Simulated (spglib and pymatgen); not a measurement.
Space group F-43m (No. 216); a = b = c = 13.6097 Å, α = β = γ = 90.00°

```csv
atom,site,symmetry,x,y,z
Ho,24g,2.mm,0.0627,0.2500,0.2500
Ho,24f,2.mm,0.0000,0.0000,0.1855
Ho,16e,.3m,0.5963,0.5963,0.5963
Mg,16e,.3m,0.8292,0.8292,0.8292
Rh,16e,.3m,0.3917,0.3917,0.3917
```

### Question
List the strongest reflections for Co Kα radiation (λ = 1.79026 Å).

### Answer
Simulated powder pattern, Co Kα, λ = 1.79026 Å (kinematic, ideal powder, no thermal factors, no anomalous dispersion; the 30 strongest lines at most, above 1 %, up to 2θ = 90°):

| 2θ (°) | I/Imax (%) | hkl |
|---|---|---|
| 13.08 | 22 | (111) |
| 15.12 | 7.8 | (200) |
| 25.20 | 3.2 | (311) |
| 30.51 | 2.8 | (400) |
| 33.32 | 46 | (331) |
| 34.21 | 3.8 | (420) |
| 37.59 | 57 | (422) |
| 39.97 | 100 | (511)+(333) |
| 43.69 | 31 | (440) |
| 45.80 | 5.3 | (531) |
| 46.49 | 4.9 | (600)+(442) |
| 49.16 | 3.3 | (620) |
| 51.10 | 5.0 | (533) |
| 54.22 | 3.0 | (444) |
| 56.03 | 11 | (551)+(711) |
| 56.63 | 6.2 | (640) |
| 60.69 | 9.7 | (553)+(731) |
| 63.49 | 2.6 | (800) |
| 65.14 | 15 | (733) |
| 65.69 | 3.2 | (644)+(820) |
| 67.85 | 52 | (660)+(822) |
| 69.44 | 14 | (555)+(751) |
| 73.63 | 2.3 | (911)+(753) |
| 77.72 | 3.9 | (931) |
| 80.25 | 1.7 | (844) |
| 81.75 | 12 | (933)+(755) |
| 82.25 | 1.8 | (10 0 0)+(860) |
| 84.25 | 9.8 | (10 2 0)+(862) |
| 85.74 | 12 | (951)+(773) |
| 89.71 | 2.0 | (953) |

Structure: Materials Project mp-1212304, relaxed with DFT. By spglib and pymatgen, symprec 0.01 Å.
